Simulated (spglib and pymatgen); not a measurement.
Simulated powder pattern, Cu Kα, λ = 1.54184 Å (kinematic, ideal powder, no thermal factors, no anomalous dispersion; the 14 strongest lines at most, above 1 %, up to 2θ = 90°):

| 2θ (°) | I/Imax (%) |
|---|---|
| 17.80 | 5.9 |
| 21.12 | 6.6 |
| 26.81 | 7.5 |
| 27.76 | 100 |
| 28.50 | 6.4 |
| 30.05 | 46 |
| 35.14 | 6.4 |
| 36.05 | 16 |
| 43.01 | 9.0 |
| 43.64 | 14 |
| 47.62 | 20 |
| 55.49 | 5.9 |
| 55.78 | 14 |
| 59.88 | 12 |

Task: To which candidate does the pattern belong?
A. Tl4CdI6, P4/mnc (No. 128), a = b = 9.4047 Å, c = 9.9646 Å, α = β = γ = 90.00°
B. Tl3Cd2I7, Pbam (No. 55), a = 14.0717 Å, b = 15.1644 Å, c = 4.5407 Å, α = β = γ = 90.00°
C. Cs5Tl11Cd2, Amm2 (No. 38), a = 5.6727 Å, b = 18.4346 Å, c = 13.4851 Å, α = β = γ = 90.00°
D. Tl6SeI4, P4/mnc (No. 128), a = b = 9.4978 Å, c = 9.9847 Å, α = β = γ = 90.00°

Result: A, Tl4CdI6, P4/mnc (No. 128), a = b = 9.4047 Å, c = 9.9646 Å, α = β = γ = 90.00°

Other candidates: Tl6SeI4, DFT-relaxed, Materials Project mp-28517; Tl3Cd2I7, DFT-relaxed, Materials Project mp-28432; Cs5Tl11Cd2, DFT-relaxed, Materials Project mp-966740.

Coordinates from mp-570339 of the Materials Project (computed, not measured). By spglib and pymatgen, symprec 0.01 Å.
